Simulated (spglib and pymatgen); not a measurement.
Space group Pnma (No. 62); a = 10.0970 Å, b = 3.6262 Å, c = 10.9180 Å, α = 90.00°, β = 90.00°, γ = 90.00°

```csv
atom,site,symmetry,x,y,z
Tm,4c,.m.,0.1109,0.2500,0.2207
Tm,4c,.m.,0.1360,0.2500,0.5556
Ge,4c,.m.,0.1749,0.2500,0.8793
O,4c,.m.,0.4924,0.2500,0.1054
O,4c,.m.,0.0063,0.2500,0.8452
O,4c,.m.,0.2672,0.2500,0.3817
O,4c,.m.,0.2433,0.7500,0.2298
O,4c,.m.,0.2238,0.2500,0.0387
```

Q: Decompose the zone-centre vibrations into irreducible representations and say which are IR or Raman active.

A: Point group mmm, 32 atoms in the primitive cell, 96 modes. Γ = 16Ag + 8B1g + 16B2g + 8B3g + 8Au + 16B1u + 8B2u + 16B3u. Acoustic: B1u + B2u + B3u. IR active: 15B1u + 7B2u + 15B3u. Raman active: 16Ag + 8B1g + 16B2g + 8B3g. Silent: 8Au. (Labels as in phonopy's character tables, standard setting.)

Structure: Materials Project mp-770379, relaxed with DFT. Worked out with spglib and pymatgen to 0.01 Å.
